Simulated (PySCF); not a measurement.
Gas-phase reaction: AlH2Cl + 2 F + 2 Cl → AlClF2 + 2 HCl

Computed with PySCF (xtb for GFN2) and rigid-rotor harmonic-oscillator thermochemistry at 1 bar. † marks an energy on the PBE0/def2-TZVP geometry and frequencies; other levels use their own. MP2 and CCSD(T) freeze the core. 6-31G* has spherical d functions here. Open shells (unrestricted): F (multiplicity 2, electronic degeneracy 6), Cl (multiplicity 2, electronic degeneracy 6); the rest are closed-shell singlets. GFN2 has no spin-polarisation term. Spin-orbit splitting is ignored; it lowers the true energy and changes the entropy of F, Cl. B3LYP is the form with VWN-RPA correlation. AlH2Cl: computed as isolated molecules; such fragments, hydroxides, amides, oligomers or adducts are transient or little studied in the gas. MP2 isn't extrapolated to the basis-set limit; its ΔH°(298 K) is -1418.8 kJ in def2-SVP and -1520.5 kJ in def2-TZVPP. CCSD(T) isn't extrapolated to the basis-set limit; its ΔH°(298 K) is -1340.2 kJ in def2-SVP and -1427.7 kJ in def2-TZVPP. The harmonic model lacks anharmonicity and excited electronic states, which grow with temperature; levels with a mode under 35 cm⁻¹ are left out.

ΔH° and ΔS° at 298 K: B3LYP/6-31G* -1375 kJ, -238 J/K; BLYP/def2-TZVP† -1434 kJ, -238 J/K; CCSD(T)/def2-SVP† -1340 kJ, -238 J/K; GFN2-xTB -1318 kJ, -234 J/K; MP2/def2-TZVPP† -1520 kJ, -238 J/K.

Q: With the heat capacities included, give log10 K (1 bar) at 600, 1200, 1400, 1600, 2500 K from B3LYP/6-31G*, BLYP/def2-TZVP†, CCSD(T)/def2-SVP†, GFN2-xTB, MP2/def2-TZVPP†.

A: 
```
T (K)  B3LYP/6-31G*  BLYP/def2-TZVP†  CCSD(T)/def2-SVP†  GFN2-xTB  MP2/def2-TZVPP†
-----  ------------  ---------------  -----------------  --------  ---------------
600           107.2            112.3              104.1     102.4            119.8
1200           47.0             49.6               45.5      44.8             53.3
1400           38.4             40.6               37.1      36.5             43.8
1600           31.9             33.8               30.8      30.3             36.6
2500           15.5             16.7               14.8      14.6             18.5
```
